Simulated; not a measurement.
We look at the energy of one form of TaS2 over another. The value is E(A) − E(B), in meV per atom.

A: TaS2 (P-1), 78 atoms in the cell; this is a structure built by hand that this text hasn't matched to a measured one; metallic (partly filled levels) with PBE, k-point mesh 3×3×3 on the run's own vectors.
```
CELL_PARAMETERS angstrom
     12.03988     0.00175     0.00324
     -6.01843    10.42754     0.00527
      0.00316     0.00775    11.65563
ATOMIC_POSITIONS crystal
  Ta 0.99369 0.98172 0.99979
  S  0.12253 0.17770 0.12668
  S  0.18226 0.05132 0.37362
  Ta 0.07382 0.32235 0.00049
  S  0.20904 0.49215 0.12495
  S  0.25586 0.36380 0.36029
  Ta 0.14129 0.62045 0.99953
  S  0.27773 0.79388 0.13602
  S  0.32970 0.66626 0.35839
  Ta 0.21208 0.91156 0.00078
  S  0.35852 0.09959 0.12567
  S  0.40667 0.96968 0.36207
  Ta 0.29016 0.21140 0.99990
  S  0.43688 0.40542 0.12644
  S  0.48714 0.28199 0.37349
  Ta 0.40413 0.54048 0.00019
  S  0.51529 0.71987 0.12674
  S  0.56161 0.58785 0.37333
  Ta 0.44472 0.84525 0.99918
  S  0.58988 0.02580 0.12645
  S  0.64006 0.90228 0.37355
  Ta 0.55596 0.17381 0.99925
  S  0.67022 0.33802 0.13804
  S  0.71843 0.20807 0.37428
  Ta 0.63312 0.47486 0.00008
  S  0.74726 0.64146 0.14174
  S  0.79926 0.51383 0.36392
  Ta 0.70454 0.76418 0.00072
  S  0.82102 0.94388 0.13974
  S  0.86783 0.81556 0.37506
  Ta 0.77185 0.05880 0.00102
  S  0.89469 0.25647 0.12637
  S  0.95442 0.13003 0.37328
  Ta 0.84982 0.40155 0.99954
  S  0.97342 0.56727 0.13916
  S  0.02950 0.44048 0.35838
  Ta 0.92196 0.69276 0.99994
  S  0.04739 0.86720 0.14161
  S  0.10356 0.74047 0.36073
  Ta 0.44388 0.83285 0.50001
  S  0.58941 0.02277 0.62614
  S  0.63732 0.89226 0.87341
  Ta 0.52117 0.13405 0.50070
  S  0.66783 0.32876 0.62651
  S  0.72384 0.20571 0.87373
  Ta 0.63230 0.46242 0.50074
  S  0.74591 0.64316 0.62511
  S  0.79811 0.51695 0.85865
  Ta 0.67277 0.76720 0.49992
  S  0.82029 0.94887 0.62676
  S  0.87193 0.81729 0.85860
  Ta 0.78675 0.09615 0.50002
  S  0.90199 0.26131 0.63802
  S  0.95089 0.12741 0.87391
  Ta 0.86475 0.39611 0.49927
  S  0.97862 0.56489 0.63950
  S  0.02515 0.43959 0.86340
  Ta 0.93564 0.68719 0.50044
  S  0.05175 0.86815 0.63660
  S  0.09825 0.74273 0.86053
  Ta 0.00306 0.98529 0.49945
  S  0.12597 0.18024 0.62613
  S  0.17491 0.04631 0.86190
  Ta 0.08323 0.32606 0.50021
  S  0.20494 0.49044 0.64136
  S  0.25648 0.35873 0.87331
  Ta 0.15483 0.61491 0.50005
  S  0.27879 0.79073 0.64136
  S  0.33107 0.66449 0.87482
  Ta 0.22700 0.90605 0.50044
  S  0.35317 0.10197 0.62614
  S  0.40913 0.97897 0.87357
  Ta 0.30504 0.24891 0.49900
  S  0.43963 0.41540 0.62662
  S  0.48751 0.28497 0.87383
  Ta 0.37246 0.54358 0.49933
  S  0.50763 0.71659 0.63829
  S  0.56927 0.59104 0.86182
```

B: TaS2 (P-3), 39 atoms in the cell; metallic (partly filled levels) with PBE, k-point mesh 6×3×3 on the run's own vectors.
```xyz
39
Lattice="0.0000 0.0000 5.7850 11.9877 0.0000 0.0000 -5.9938 10.3816 0.0000" Properties=species:S:1:pos:R:3 pbc="T T T"
Ta     0.0000     0.0000     0.0000
S      4.6108     9.0494     4.2393
S      6.4560     8.5178     1.5457
Ta     2.7613     9.5813    -0.0012
S      1.3835     8.2518     4.2317
S      3.2258     7.7191     1.5470
Ta    -0.4615     8.7840    -0.0045
S     -1.8442     7.4539     4.2317
S      0.0000     6.9211     1.5442
Ta    -3.6845     7.9823    -0.0012
S      6.9156     6.6532     4.2380
S     -3.2248     6.1223     1.5488
Ta     5.0706     7.1821     0.0012
S      3.6897     5.8539     4.2362
S      5.5331     5.3241     1.5533
Ta     1.8441     6.3893    -0.0045
S      0.4607     5.0576     4.2317
S      2.3041     4.5277     1.5488
Ta    -1.3826     5.5899    -0.0045
S      9.2186     4.2593     4.2362
S     -0.9218     3.7284     1.5470
Ta     7.3764     4.7917     0.0045
S      5.9938     3.4605     4.2408
S      7.8380     2.9277     1.5533
Ta     4.1497     3.9923     0.0045
S      2.7680     2.6625     4.2380
S      4.6103     2.1298     1.5533
Ta     0.9232     3.1996    -0.0012
S     -0.4622     1.8638     4.2393
S      1.3830     1.3322     1.5457
Ta     9.6784     2.3993     0.0012
S      8.2978     1.0659     4.2380
S     10.1424     0.5316     1.5457
Ta     6.4554     1.5976     0.0045
S      5.0732     0.2684     4.2362
S      0.9206    10.1132     1.5488
Ta     3.2325     0.8003     0.0012
S     -4.1486     9.8500     4.2393
S     -2.3040     9.3157     1.5470
```

Computed with an electronic-structure code (plane waves, PAW), the program's default PAW set, cutoff 420 eV. The structures are at rest with PBE+D3(BJ); other levels are single points on them. Neutral cells; Fermi-Dirac smearing of at most 0.05 eV in the solids, energies taken to zero width. The lattices are those relaxed with PBE+D3(BJ), so at other levels the solids can be strained, which adds to the spread. Larger cells are relaxed from a start prepared with the learned potential CHGNet, on a coarser mesh till forces fall under 0.03 eV/Å, which some starts already meet. A dispersion term (D3(BJ), or D4 for r2SCAN) was computed beside these levels and is taken off wherever the name lacks it. Space groups of crystals are read within 0.01 Å. No zero-point or thermal terms. No structure search was made; lower ones may exist. Spin-orbit coupling is left out.

Task: What value does PBE give?

Result: -12 meV/atom for A less B, so TaS2 (P-1) (A) lies lower.

Task: How does the value move with the functional?

Result: 
| Level | value (meV/atom) | less PBE |
|---|---|---|
| PBE+D3(BJ) | -4 | 8 |

The levels shown span 8 meV/atom, from PBE (-12) to PBE+D3(BJ) (-4).

The program is a first-principles code.
